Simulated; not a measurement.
## P on Cu(111): change of the work function

How does P on the fcc site change the work function of Cu(111) as the layer fills?

Calculated with an electronic-structure code; plane-wave DFT, PBE, built-in PAW.

Most raw output is cut from this account.

**1. Set-up**

The cell holds 4 atoms: 4 Cu. Its edges and angles: a = 2.553 Å, b = 2.553 Å, c = 24.253 Å, α = 90.0°, β = 90.0°, γ = 60.0°. Vacuum lies along c.

**2. The clean slab**

The bare slab comes first, as the zero from which every change is counted. The two lowest layers are held at bulk places and the upper ones relax. The dipole correction removes the false field that a one-sided slab makes across the periodic vacuum, so each face gets a flat vacuum level of its own.

Input file input.yaml:

```yaml
crystal:
  lattice:
    - [2.5526554801, 0.0, 0.0]
    - [1.27632774, 2.2106644929, 0.0]
    - [0.0, 0.0, 24.2527034153]
  atoms:
    - { symbol: Cu, position: [0.0, 0.0, 0.3710926508] }
    - { symbol: Cu, position: [0.3333333333, 0.3333333333, 0.4570308836] }
    - { symbol: Cu, position: [0.6666666667, 0.6666666667, 0.5429691164] }
    - { symbol: Cu, position: [0.0, 0.0, 0.6289073492] }
kpoints:
  mp_grid: { grid: [12, 12, 1] }
hamiltonian:
  xc: pbe
scf:
  occupations: { method: fermi_dirac, width: 0.1 }
  convergence: { dr2_threshold: 1.0e-08 }
efield:
  axis: 3
  dipole_correction: true
  ramp_position: 0.97
  ramp_width: 0.06
relax:
  f_tol: 0.02
  max_steps: 60
  constraints: [{ sites: [0, 1] }]
output:
  write_potential: true
  write_density: true
  volumetric_format: npy
```

Launch:

```sh
> dft run input.yaml --threads 4 --pin off --max-ram 16384MiB --backend cpu --events-out ev --progress --plain --runs-dir out
```

Run time: 4.5 s. Hardware: 4 threads of Arm Neoverse V1, shared host; peak memory 0.47 GiB; 17 s of CPU time.

Hardly anything moved in the relaxation; the energy changed by under 0.2 meV an atom.

This step gave:

| Item | Value |
| --- | --- |
| energy at zero smearing | -26499.7681 eV |
| work function, upper face | 4.786 eV |
| dipole along the normal | -2.12e-6 e·Å |

Running mean over 2.084 Å of the planar mean; the ramp of the sawtooth is left out. The electron's electrostatic potential energy less the Fermi level by z:

z (Å), electron's electrostatic potential energy less the Fermi level (eV) and a bar from the least value:
```
      3.0       4.79 ##############################
      3.5       4.79 ##############################
      4.0       4.79 ##############################
      4.5       4.78 ##############################
      5.0       4.78 ##############################
      5.5       4.77 ##############################
      6.0       4.73 ##############################
      6.5       4.60 ##############################
      7.0       4.11 #############################
      7.5       2.00 ########################
      8.0      -2.75 #############
      8.5      -7.12 ####
      9.0      -8.54 #
      9.5      -8.74 
     10.0      -8.78 
     10.5      -8.81 
     11.0      -8.83 
     11.5      -8.82 
     12.0      -8.81 
     12.5      -8.81 
     13.0      -8.82 
     13.5      -8.82 
     14.0      -8.79 
     14.5      -8.76 
     15.0      -8.69 
     15.5      -8.16 #
     16.0      -5.25 ########
     16.5      -0.20 ###################
     17.0       3.41 ###########################
     17.5       4.43 #############################
     18.0       4.68 ##############################
     18.5       4.76 ##############################
     19.0       4.78 ##############################
     19.5       4.78 ##############################
     20.0       4.79 ##############################
     20.5       4.79 ##############################
     21.0       4.79 ##############################
```

The work function of the upper face is 4.79 eV.

**3. The covered slab, k-mesh 4×4×1, coverage 0.111 ML**

System of this step: Cu36P (P/Cu(111)). The cell holds 37 atoms: 36 Cu and 1 P. Cell: a = 7.658 Å, b = 7.658 Å, c = 26.224 Å, α = 90.0°, β = 90.0°, γ = 60.0°. Vacuum lies along c.

The clean slab as it ended is repeated in the plane and the adsorbate is set on one face; the cell's size fixes the coverage, and the k-mesh shrinks with it to keep the sampling density about even. Adsorbate and upper layers relax, since the dipole depends on the height.

Input file input.yaml:

```yaml
crystal:
  lattice:
    - [7.6579664403, 1.0e-10, 0.0]
    - [3.8289832201, 6.6319934787, 0.0]
    - [0.0, 0.0, 26.2244920012]
  atoms:
    - { symbol: Cu, position: [0.0, 0.0, 0.3431906326] }
    - { symbol: Cu, position: [0.1111111111, 0.1111111111, 0.4226672712] }
    - { symbol: Cu, position: [0.2222222222, 0.2222222222, 0.5021439097] }
    - { symbol: Cu, position: [0.0, 0.0, 0.5816205483] }
    - { symbol: Cu, position: [0.0, 0.3333333333, 0.3431906326] }
    - { symbol: Cu, position: [0.1111111111, 0.4444444444, 0.4226672712] }
    - { symbol: Cu, position: [0.2222222222, 0.5555555556, 0.5021439097] }
    - { symbol: Cu, position: [0.0, 0.3333333333, 0.5816205483] }
    - { symbol: Cu, position: [0.0, 0.6666666667, 0.3431906326] }
    - { symbol: Cu, position: [0.1111111111, 0.7777777778, 0.4226672712] }
    - { symbol: Cu, position: [0.2222222222, 0.8888888889, 0.5021439097] }
    - { symbol: Cu, position: [0.0, 0.6666666667, 0.5816205483] }
    - { symbol: Cu, position: [0.3333333333, 0.0, 0.3431906326] }
    - { symbol: Cu, position: [0.4444444444, 0.1111111111, 0.4226672712] }
    - { symbol: Cu, position: [0.5555555556, 0.2222222222, 0.5021439097] }
    - { symbol: Cu, position: [0.3333333333, 0.0, 0.5816205483] }
    - { symbol: Cu, position: [0.3333333333, 0.3333333333, 0.3431906326] }
    - { symbol: Cu, position: [0.4444444444, 0.4444444444, 0.4226672712] }
    - { symbol: Cu, position: [0.5555555556, 0.5555555556, 0.5021439097] }
    - { symbol: Cu, position: [0.3333333333, 0.3333333333, 0.5816205483] }
    - { symbol: Cu, position: [0.3333333333, 0.6666666667, 0.3431906326] }
    - { symbol: Cu, position: [0.4444444444, 0.7777777778, 0.4226672712] }
    - { symbol: Cu, position: [0.5555555556, 0.8888888889, 0.5021439097] }
    - { symbol: Cu, position: [0.3333333333, 0.6666666667, 0.5816205483] }
    - { symbol: Cu, position: [0.6666666667, 0.0, 0.3431906326] }
    - { symbol: Cu, position: [0.7777777778, 0.1111111111, 0.4226672712] }
    - { symbol: Cu, position: [0.8888888889, 0.2222222222, 0.5021439097] }
    - { symbol: Cu, position: [0.6666666667, 0.0, 0.5816205483] }
    - { symbol: Cu, position: [0.6666666667, 0.3333333333, 0.3431906326] }
    - { symbol: Cu, position: [0.7777777778, 0.4444444444, 0.4226672712] }
    - { symbol: Cu, position: [0.8888888889, 0.5555555556, 0.5021439097] }
    - { symbol: Cu, position: [0.6666666667, 0.3333333333, 0.5816205483] }
    - { symbol: Cu, position: [0.6666666667, 0.6666666667, 0.3431906326] }
    - { symbol: Cu, position: [0.7777777778, 0.7777777778, 0.4226672712] }
    - { symbol: Cu, position: [0.8888888889, 0.8888888889, 0.5021439097] }
    - { symbol: Cu, position: [0.6666666667, 0.6666666667, 0.5816205483] }
    - { symbol: P, position: [0.1111111111, 0.1111111111, 0.6568093674] }
kpoints:
  mp_grid: { grid: [4, 4, 1] }
hamiltonian:
  xc: pbe
scf:
  occupations: { method: fermi_dirac, width: 0.1 }
  convergence: { dr2_threshold: 1.0e-08 }
efield:
  axis: 3
  dipole_correction: true
  ramp_position: 0.97
  ramp_width: 0.06
relax:
  f_tol: 0.02
  max_steps: 60
  constraints:
    - { sites: [0, 1, 4, 5, 8, 9, 12, 13, 16, 17, 20, 21, 24, 25, 28, 29, 32, 33] }
output:
  write_potential: true
  write_density: true
  volumetric_format: npy
```

Elapsed: 12 min, on 4 threads; peak memory 9.6 GiB; 34 min of CPU time.

Relaxation path:

| step | energy less that of the first step (eV) | largest force component (eV/Å) |
| --- | --- | --- |
| 1 | 0.0000 | 2.5236 |
| 2 | -0.3773 | 1.3723 |
| 3 | -0.4973 | 0.3905 |
| 4 | -0.5076 | 0.0143 |

The run keeps the 6 symmetry operations that it works with, so distortions that break them were not tested.

The atoms that moved most (Å):

| atom | dx | dy | dz | length |
| --- | --- | --- | --- | --- |
| P37 | 0.000 | 0.000 | -0.338 | 0.338 |
| Cu4 | -0.054 | -0.031 | 0.023 | 0.066 |
| Cu8 | 0.000 | 0.062 | 0.023 | 0.066 |
| Cu16 | 0.054 | -0.031 | 0.023 | 0.066 |
| Cu12 | -0.005 | 0.003 | -0.024 | 0.025 |
| Cu28 | 0.000 | -0.006 | -0.024 | 0.025 |
| Cu36 | 0.005 | 0.003 | -0.024 | 0.025 |
| Cu32 | -0.004 | 0.002 | 0.015 | 0.015 |

The relaxed structure:

```xyz
37
Lattice="7.6580 0.0000 0.0000 3.8290 6.6320 0.0000 0.0000 0.0000 26.2245" Properties=species:S:1:pos:R:3
Cu    0.0000    0.0000    9.0000
Cu    1.2763    0.7369   11.0842
Cu    2.5496    1.4720   13.1642
Cu   -0.0536   -0.0309   15.2757
Cu    1.2763    2.2107    9.0000
Cu    2.5527    2.9476   11.0842
Cu    3.8285    3.6847   13.1769
Cu    1.2763    2.2725   15.2757
Cu    2.5527    4.4213    9.0000
Cu    3.8290    5.1582   11.0842
Cu    5.1053    5.8986   13.1642
Cu    2.5472    4.4245   15.2289
Cu    2.5527    0.0000    9.0000
Cu    3.8290    0.7369   11.0842
Cu    5.1053    1.4732   13.1769
Cu    2.6062   -0.0309   15.2757
Cu    3.8290    2.2107    9.0000
Cu    5.1053    2.9476   11.0842
Cu    6.3822    3.6847   13.1769
Cu    3.8330    2.2130   15.2672
Cu    5.1053    4.4213    9.0000
Cu    6.3816    5.1582   11.0842
Cu    7.6554    5.8966   13.1594
Cu    5.1053    4.4167   15.2672
Cu    5.1053    0.0000    9.0000
Cu    6.3816    0.7369   11.0842
Cu    7.6610    1.4720   13.1642
Cu    5.1053   -0.0063   15.2289
Cu    6.3816    2.2107    9.0000
Cu    7.6580    2.9476   11.0842
Cu    8.9343    3.6815   13.1594
Cu    6.3776    2.2130   15.2672
Cu    7.6580    4.4213    9.0000
Cu    8.9343    5.1582   11.0842
Cu   10.2132    5.8966   13.1594
Cu    7.6634    4.4245   15.2289
P     1.2763    0.7369   16.8867
```

Numbers from this step:

* energy at zero smearing: -239253.7091 eV
* work function, upper face: 5.104 eV
* work function, lower face: 4.800 eV
* dipole along the normal: -0.08521 e·Å
* step between the vacuum levels: 0.3036 eV

Running mean over 2.084 Å of the planar mean; the ramp of the sawtooth is left out. Electron's electrostatic potential energy less the Fermi level against z:

| z (Å) | electron's electrostatic potential energy less the Fermi level (eV) |
| --- | --- |
| 3.5 | 4.80 |
| 4.0 | 4.80 |
| 4.5 | 4.80 |
| 5.0 | 4.80 |
| 5.5 | 4.79 |
| 6.0 | 4.75 |
| 6.5 | 4.61 |
| 7.0 | 4.12 |
| 7.5 | 2.01 |
| 8.0 | -2.73 |
| 8.5 | -7.08 |
| 9.0 | -8.53 |
| 9.5 | -8.73 |
| 10.0 | -8.78 |
| 10.5 | -8.81 |
| 11.0 | -8.84 |
| 11.5 | -8.83 |
| 12.0 | -8.82 |
| 12.5 | -8.81 |
| 13.0 | -8.81 |
| 13.5 | -8.79 |
| 14.0 | -8.74 |
| 14.5 | -8.74 |
| 15.0 | -8.76 |
| 15.5 | -8.52 |
| 16.0 | -6.23 |
| 16.5 | -1.61 |
| 17.0 | 1.97 |
| 17.5 | 3.28 |
| 18.0 | 4.17 |
| 18.5 | 4.81 |
| 19.0 | 5.03 |
| 19.5 | 5.09 |
| 20.0 | 5.10 |
| 20.5 | 5.10 |
| 21.0 | 5.10 |
| 21.5 | 5.10 |
| 22.0 | 5.10 |
| 22.5 | 5.10 |
| 23.0 | 5.10 |

The relaxation took 4 steps and lowered the energy by 0.51 eV; the largest force on the free atoms ends at 0.014 eV/Å.

The covered face has 5.10 eV, +0.32 eV against the clean one; the bare back face has moved by +0.01 eV, a measure of how thin the slab is.

**4. Adsorbate added, k-mesh 6×6×1, coverage 0.25 ML**

System of this step: Cu16P (P/Cu(111)). The cell holds 17 atoms: 16 Cu and 1 P. Its edges and angles: a = 5.105 Å, b = 5.105 Å, c = 26.224 Å, α = 90.0°, β = 90.0°, γ = 60.0°. Vacuum lies along c.

Another coverage, to see how the dipoles act on each other as their distance changes.

Input file input.yaml:

```yaml
crystal:
  lattice:
    - [5.1053109602, 1.0e-10, 0.0]
    - [2.5526554801, 4.4213289858, 0.0]
    - [0.0, 0.0, 26.2244920012]
  atoms:
    - { symbol: Cu, position: [0.0, 0.0, 0.3431906326] }
    - { symbol: Cu, position: [0.1666666667, 0.1666666667, 0.4226672712] }
    - { symbol: Cu, position: [0.3333333333, 0.3333333333, 0.5021439097] }
    - { symbol: Cu, position: [0.0, 0.0, 0.5816205483] }
    - { symbol: Cu, position: [0.0, 0.5, 0.3431906326] }
    - { symbol: Cu, position: [0.1666666667, 0.6666666667, 0.4226672712] }
    - { symbol: Cu, position: [0.3333333333, 0.8333333333, 0.5021439097] }
    - { symbol: Cu, position: [0.0, 0.5, 0.5816205483] }
    - { symbol: Cu, position: [0.5, 0.0, 0.3431906326] }
    - { symbol: Cu, position: [0.6666666667, 0.1666666667, 0.4226672712] }
    - { symbol: Cu, position: [0.8333333333, 0.3333333333, 0.5021439097] }
    - { symbol: Cu, position: [0.5, 0.0, 0.5816205483] }
    - { symbol: Cu, position: [0.5, 0.5, 0.3431906326] }
    - { symbol: Cu, position: [0.6666666667, 0.6666666667, 0.4226672712] }
    - { symbol: Cu, position: [0.8333333333, 0.8333333333, 0.5021439097] }
    - { symbol: Cu, position: [0.5, 0.5, 0.5816205483] }
    - { symbol: P, position: [0.1666666667, 0.1666666667, 0.6568093674] }
kpoints:
  mp_grid: { grid: [6, 6, 1] }
hamiltonian:
  xc: pbe
scf:
  occupations: { method: fermi_dirac, width: 0.1 }
  convergence: { dr2_threshold: 1.0e-08 }
efield:
  axis: 3
  dipole_correction: true
  ramp_position: 0.97
  ramp_width: 0.06
relax:
  f_tol: 0.02
  max_steps: 60
  constraints: [{ sites: [0, 1, 4, 5, 8, 9, 12, 13] }]
output:
  dos: { projected: true, e_range: [-8, 4] }
  write_potential: true
  write_density: true
  volumetric_format: npy
  elf: true
```

The job ended after 2.8 min (4 threads; peak memory 2.7 GiB; 11 min of CPU time).

Relaxation path:

| step | energy less that of the first step (eV) | largest force component (eV/Å) |
| --- | --- | --- |
| 1 | 0.0000 | 2.7375 |
| 2 | -0.4333 | 1.4199 |
| 3 | -0.5420 | 0.4475 |
| 4 | -0.5521 | 0.0552 |
| 5 | -0.5528 | 0.0313 |
| 6 | -0.5532 | 0.0015 |

The run keeps the 6 symmetry operations that it works with, so distortions that break them were not tested.

The atoms that moved most (Å):

| atom | dx | dy | dz | length |
| --- | --- | --- | --- | --- |
| P17 | 0.000 | 0.000 | -0.339 | 0.339 |
| Cu16 | 0.000 | 0.000 | 0.126 | 0.126 |
| Cu4 | -0.035 | -0.020 | 0.011 | 0.042 |
| Cu8 | 0.000 | 0.040 | 0.011 | 0.042 |
| Cu12 | 0.035 | -0.020 | 0.011 | 0.042 |
| Cu11 | -0.008 | 0.005 | 0.010 | 0.014 |
| Cu7 | 0.000 | -0.009 | 0.010 | 0.014 |
| Cu3 | 0.008 | 0.005 | 0.010 | 0.014 |

Final coordinates:

```
Cu P
1.0
     5.10531    0.00000    0.00000
     2.55266    4.42133    0.00000
     0.00000    0.00000   26.22449
Cu P
16 1
Direct
  0.00000 0.00000 0.34319
  0.16667 0.16667 0.42267
  0.33435 0.33435 0.50253
  0.99543 0.99543 0.58203
  0.00000 0.50000 0.34319
  0.16667 0.66667 0.42267
  0.33435 0.83130 0.50253
  0.99543 0.50914 0.58203
  0.50000 0.00000 0.34319
  0.66667 0.16667 0.42267
  0.83130 0.33435 0.50253
  0.50914 0.99543 0.58203
  0.50000 0.50000 0.34319
  0.66667 0.66667 0.42267
  0.83333 0.83333 0.50200
  0.50000 0.50000 0.58641
  0.16667 0.16667 0.64390
```

Numbers from this step:

| Quantity | Value |
| --- | --- |
| energy at zero smearing | -106754.9561 eV |
| work function, upper face | 5.396 eV |
| work function, lower face | 4.850 eV |
| dipole along the normal | -0.06809 e·Å |
| step between the vacuum levels | 0.5459 eV |

The density of states has structure finer than the step of the table below, so its rows give means over 0.25 eV, whole bins alone (the curve runs from -8 to 1.98 eV). Peaks (eV: height): -2.860: 75.8, -2.710: 83.6, -2.650: 91.0, -1.980: 82.0, -1.890: 76.1, -1.770: 75.6, -1.620: 94.8.

Table of density of states by energy, zero at the Fermi level; means over each step:

| energy (eV) | density of states (states/eV a cell) |
| --- | --- |
| -7.75 | 1.04 |
| -7.50 | 1.34 |
| -7.25 | 2.55 |
| -7.00 | 1.75 |
| -6.75 | 2.65 |
| -6.50 | 3.10 |
| -6.25 | 2.49 |
| -6.00 | 2.09 |
| -5.75 | 2.74 |
| -5.50 | 6.83 |
| -5.25 | 6.83 |
| -5.00 | 5.91 |
| -4.75 | 17.5 |
| -4.50 | 18.2 |
| -4.25 | 26.7 |
| -4.00 | 33.0 |
| -3.75 | 34.9 |
| -3.50 | 39.9 |
| -3.25 | 45.0 |
| -3.00 | 56.0 |
| -2.75 | 58.4 |
| -2.50 | 48.5 |
| -2.25 | 51.2 |
| -2.00 | 63.7 |
| -1.75 | 66.8 |
| -1.50 | 50.7 |
| -1.25 | 8.57 |
| -1.00 | 10.2 |
| -0.75 | 7.74 |
| -0.50 | 5.60 |
| -0.25 | 5.75 |
| 0.00 | 8.46 |
| 0.25 | 3.67 |
| 0.50 | 5.00 |
| 0.75 | 4.97 |
| 1.00 | 6.39 |
| 1.25 | 4.21 |
| 1.50 | 5.46 |
| 1.75 | 6.11 |

Projected DOS per atom over height of the atomic layer and energy from the Fermi level. Layers: Cu4 Cu4 Cu4 Cu4 P from below.

Ten even steps from '0' (0.02 states/eV) to '9' (4.84 states/eV), each cell a mean:
```
00001
00000
00001
00001
00002
00002
10012
64320
97871
75661
97671
45661
34351
24431
12221
01100
00000
00000
00000
00000
00000
00000
```
Columns: height of the atomic layer (Å) from 9 to 16.9 (not evenly spaced); rows upwards: energy from the Fermi level (eV) from -7.96 to 1.95.

Electrostatic potential energy in the ca plane at fractional y = 0.167, with atoms of Cu and P within 0.2 Å of it. With pseudopotentials it is smooth inside the atoms' cores, unlike the true potential.

Values in eV, 8 rows by 16 columns, each cell a mean:
```
 -5 -12   2   1  -2 -14  -1 -14   2   4   7   7   7   7   7   7
  1  -2  -9 -22   0  -3   2  -3   5   7   7   8   7   7   7   7
  5   3 -23 -42   0   3   5   3   6   7   7   8   7   7   7   7
  1  -2  -9 -23   1  -2   2  -3   5   7   7   8   7   7   7   7
 -5 -12   2   1  -2 -14  -1 -14   2   4   7   7   7   7   7   7
  1  -2  -9 -22   1  -3   2  -2 -18 -16   6   7   8   7   7   7
  5   3 -23 -42   0   3   5   2 -35 -33   5   7   8   7   7   7
  1  -2  -9 -23   1  -2   2  -3 -18 -16   6   7   8   7   7   7
```
Columns run along c (16.0 Å, from fractional 0.31 to 0.92 of the cell; values clipped at the 3rd and 97th percentile), rows up along a (5.1 Å). Atoms in or near the plane, at fractional coordinates: Cu at (0.42, 0.17), Cu at (0.42, 0.67), P at (0.64, 0.17).

ELF in the ca plane at fractional y = 0.167, with atoms of Cu and P within 0.2 Å of it. It is the smooth field of the valence electrons, not physical close to the nuclei.

Values, 8 rows by 16 columns, each cell a mean:
```
0.17 0.18 0.21 0.21 0.20 0.18 0.19 0.18 0.44 0.64 0.40 0.07 0.00 0.00 0.00 0.00
0.20 0.20 0.20 0.24 0.21 0.19 0.21 0.19 0.21 0.16 0.06 0.01 0.00 0.00 0.00 0.00
0.28 0.28 0.28 0.54 0.24 0.25 0.24 0.26 0.18 0.03 0.00 0.00 0.00 0.00 0.00 0.00
0.21 0.20 0.20 0.24 0.21 0.18 0.21 0.19 0.21 0.14 0.05 0.01 0.00 0.00 0.00 0.00
0.17 0.18 0.21 0.21 0.20 0.18 0.19 0.18 0.44 0.64 0.40 0.07 0.00 0.00 0.00 0.00
0.20 0.20 0.20 0.24 0.21 0.19 0.19 0.24 0.61 0.80 0.74 0.18 0.01 0.00 0.00 0.00
0.27 0.28 0.28 0.54 0.24 0.25 0.21 0.36 0.33 0.58 0.83 0.25 0.01 0.00 0.00 0.00
0.20 0.20 0.20 0.24 0.21 0.18 0.20 0.24 0.61 0.80 0.74 0.19 0.01 0.00 0.00 0.00
```
Columns run along c (16.0 Å, from fractional 0.31 to 0.92 of the cell), rows up along a (5.1 Å). Atoms in or near the plane, at fractional coordinates: Cu at (0.42, 0.17), Cu at (0.42, 0.67), P at (0.64, 0.17).

Valence density in the ca plane at fractional y = 0.167, with atoms of Cu and P within 0.2 Å of it. It is the smooth field of the valence electrons, not physical close to the nuclei.

Ten steps, logarithmic in the rise over the least value, from '0' (0 e/Å³) to '9' (43 e/Å³), each cell a mean:
```
01232100110012321112221110000000000000000000
01221101111012321112211000000000000000000000
00111012432111111011110000000000000000000000
00010015874101100000100000000000000000000000
00000026995100000000000000000000000000000000
00111015773101100001100000000000000000000000
01111012321111111011110000000000000000000000
01232100110012321112321000000000000000000000
01221101111012321012211111000000000000000000
00111012432111110001111111100000000000000000
00010015874100100000111111110000000000000000
00000026995100000000111101210000000000000000
00111015773101100000111111110000000000000000
01111012321111111011111111100000000000000000
```
Columns run along c (16.0 Å, from fractional 0.31 to 0.92 of the cell), rows up along a (5.1 Å). Atoms in or near the plane, at fractional coordinates: Cu at (0.42, 0.17), Cu at (0.42, 0.67), P at (0.64, 0.17).

The relaxation took 6 steps and lowered the energy by 0.55 eV; the largest force on the free atoms ends at 0.0015 eV/Å.

By hand: a sheet of dipoles makes a step −p/(ε₀A) in the electron's potential. With e/ε₀ = 180.95 V·Å, p = -0.06809 e·Å and A = 22.57 Å², that is −180.95 × (-0.06809) / 22.57 = +0.546 eV, and the two vacuum levels of the run differ by +0.546 eV.

The covered face has 5.40 eV, +0.61 eV against the clean one; the bare back face has moved by +0.06 eV, a measure of how thin the slab is.

(Part 1 of 2 ends here.)

[Logs are printed without paths, hosts, clocks, repeated set-up lines and the standing remarks that a program may print on its own settings, such as how far it seeks lower states.]

[Hosts, paths, dates, database ids (printed as entryN), source tags and the programs' standing remarks are cut or masked in the printed files.]

[Maps of the electrostatic potential energy from the program leave out the sawtooth potential of an applied field or a dipole correction, so their vacuum need not be flat; planar profiles and work functions include it.]

[The density of states shown here was stored with 400 of the rows of the run's finer table, so its peaks can read low, often by over a quarter, or be missed, and its means over a window can be off by a tenth or more.]
